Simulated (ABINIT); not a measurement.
## Worked example: self-consistent single point of WSi2 (I4mm, 3 atoms in the cell) in ABINIT

Method: PBE, norm-conserving pseudopotentials (PseudoDojo nc-sr-05 PBE standard) (plane waves; ABINIT).

Input as run:

```
# WSi2, PseudoDojo nc-sr-05 PBE standard
pp_dirpath "./"
pseudos "Si.upf, W.upf"
acell 8.5261175162 8.5261175162 8.5261175162
rprim
        -0.3546645226    0.3546645226    0.8651162655
         0.3546645226   -0.3546645226    0.8651162655
         0.3546645226    0.3546645226   -0.8651162655
natom 3
ntypat 2
znucl 14 74
typat 1 1 2
xred
         0.6714050000    0.6714050000    0.0000000000
         0.3350000000    0.3350000000    0.0000000000
         0.0000000000    0.0000000000    0.0000000000
ecut 1007 eV
occopt 7
tsmear 0.1 eV
nband 16
kptopt 1
ngkpt 7 7 7
nshiftk 1
shiftk 0 0 0
nstep 100
toldfe 1.0e-09
prtwf 0
prtden 0
```

Log, with long lists cut:

```
 Symmetries : space group I4 m m (#107); Bravais tI (body-center tetrag.)

 -outvars: echo values of preprocessed input variables --------
            acell      8.5261175162E+00  8.5261175162E+00  8.5261175162E+00 Bohr
             ecut      3.70065707E+01 Hartree
              ixc     -101130
         kptrlatt        7    0    0      0    7    0      0    0    7
          kptrlen      4.23347596E+01
            natom           3
            nband          16
            ngfft          48      48      48
             nkpt          40
            nstep         100
             nsym           8
           ntypat           2
           occopt           7
            rprim     -3.5466452260E-01  3.5466452260E-01  8.6511626550E-01
                       3.5466452260E-01 -3.5466452260E-01  8.6511626550E-01
                       3.5466452260E-01  3.5466452260E-01 -8.6511626550E-01
          spgroup         107
           toldfe      1.00000000E-09 Hartree
           tsmear      3.67493254E-03 Hartree
            typat      1  1  2
             xred      6.7140500000E-01  6.7140500000E-01  0.0000000000E+00
                       3.3500000000E-01  3.3500000000E-01  0.0000000000E+00
                       0.0000000000E+00  0.0000000000E+00  0.0000000000E+00
            znucl       14.00000   74.00000

== DATASET  1 ==================================================================

 Real(R)+Recip(G) space primitive vectors, cartesian coordinates (Bohr,Bohr^-1):
 R(1)= -3.0239114  3.0239114  7.3760829  G(1)=  0.0000000  0.1653488  0.0677867
 R(2)=  3.0239114 -3.0239114  7.3760829  G(2)=  0.1653488  0.0000000  0.0677867
 R(3)=  3.0239114  3.0239114 -7.3760829  G(3)=  0.1653488  0.1653488  0.0000000
 Unit cell volume ucvol=  2.6978879E+02 bohr^3
 Angles (23,13,12)=  1.38454230E+02  1.38454230E+02  6.02080322E+01 degrees

 getcut: wavevector=  0.0000  0.0000  0.0000  ngfft=  48  48  48
         ecut(hartree)=     37.007   => boxcut(ratio)=   2.05583

12 -101130 2 -1 1510                          pspcod,pspxc,lmax,lloc,mmax
     nproj     2     2     2     0

12 -101130 3 -1 1396                          pspcod,pspxc,lmax,lloc,mmax
     nproj     2     2     2     2

   6.68664218E+02                                ecore*ucvol(ha*bohr**3)

_setup2: Arith. and geom. avg. npw (full set) are    2899.956    2899.949

--- !BeginCycle
solver: {iscf: 7, nstep: 100, nline: 4, wfoptalg: 0, }
tolerances: {toldfe: 1.00E-09, }
...

     iter   Etot(hartree)      deltaE(h)  residm     vres2
 ETOT  1  -84.311241096996    -8.431E+01 9.116E-02 3.347E+01
 ETOT  2  -84.346693493697    -3.545E-02 1.411E-02 6.028E+01
 ETOT  3  -84.351474065534    -4.781E-03 1.762E-02 3.183E-01
 ETOT  4  -84.351497868389    -2.380E-05 5.825E-03 1.687E-02
 ETOT  5  -84.351498820041    -9.517E-07 2.092E-03 1.035E-03
 ETOT  6  -84.351498902335    -8.229E-08 1.575E-03 5.616E-06
 ETOT  7  -84.351498902829    -4.941E-10 4.986E-04 2.837E-07
 ETOT  8  -84.351498902856    -2.665E-11 9.030E-04 1.679E-09

 At SCF step    8, etot is converged :
  for the second time, diff in etot=  2.665E-11 < toldfe=  1.000E-09

 Cartesian components of stress tensor (hartree/bohr^3)
  sigma(1 1)= -1.92750519E-04  sigma(3 2)=  0.00000000E+00
  sigma(2 2)= -1.92750519E-04  sigma(3 1)=  0.00000000E+00
  sigma(3 3)= -1.95505881E-04  sigma(2 1)=  0.00000000E+00

 ----iterations are completed or convergence reached----

 reduced coordinates (array xred) for    3 atoms
       0.671405000000      0.671405000000      0.000000000000
       0.335000000000      0.335000000000      0.000000000000
       0.000000000000      0.000000000000      0.000000000000
 cartesian forces (eV/Angstrom) at end:
    1     -0.00000000000000    -0.00000000000000    -0.61752064844821
    2      0.00000000000000    -0.00000000000000     0.22350157356224
    3      0.00000000000000    -0.00000000000000     0.39401907488596
 frms,max,avg= 2.5528540E-01 6.1752065E-01   0.000E+00  0.000E+00 -1.346E-06 e/A
 length scales=  8.526117516200  8.526117516200  8.526117516200 bohr
              =  4.511827067333  4.511827067333  4.511827067333 angstroms
 Fermi (or HOMO) energy (hartree) =   0.50711   Average Vxc (hartree)=  -0.46429
 Eigenvalues (hartree) for nkpt=  40  k points:
 kpt#   1, nband= 16, wtk=  0.00292, kpt=  0.0000  0.0000  0.0000 (reduced coord)
  -2.20363   -0.89128   -0.88879   -0.88879   -0.01199    0.25816    0.37240    0.38890
   0.40217    0.40217    0.53614    0.60969    0.61267    0.63043    0.63043    0.68192
      occupation numbers for kpt#   1
   2.00000    2.00000    2.00000    2.00000    2.00000    2.00000    2.00000    2.00000
   2.00000    2.00000    0.00000    0.00000    0.00000    0.00000    0.00000    0.00000
 prteigrs : prtvol=0 or 1, do not print more k-points.

--- !EnergyTerms
comment             : Components of total free energy in Hartree
kinetic             :  2.38282400317545E+01
hartree             :  1.36529292878313E+01
xc                  : -1.98707864901671E+01
Ewald energy        : -6.29309075613524E+01
psp_core            :  2.47847290928279E+00
local_psp           : -5.51536588601066E+01
non_local_psp       :  1.36442722558620E+01
internal            : -8.43514384268955E+01
'-kT*entropy'       : -6.04759601517728E-05
total_energy        : -8.43514989028557E+01
total_energy_eV     : -2.29532101581198E+03
band_energy         : -5.29645820019421E+00
...

-Cartesian components of stress tensor (GPa)         [Pressure=  5.6979E+00 GPa]
- sigma(1 1)= -5.67091510E+00  sigma(3 2)=  0.00000000E+00
- sigma(2 2)= -5.67091510E+00  sigma(3 1)=  0.00000000E+00
- sigma(3 3)= -5.75198063E+00  sigma(2 1)=  0.00000000E+00

 Calculation completed.
```

The run converged in 8 iterations.

The starting cell has typed, rounded lattice constants, without a prior relaxation at this level. Its lattice was rescaled by up to half a per cent. One atom was moved a little off its site on purpose. Spin polarisation is off. With a pressure of about 6 GPa the cell is away from its equilibrium volume at this level.

Cost on one core of a shared machine: roughly 80 s.
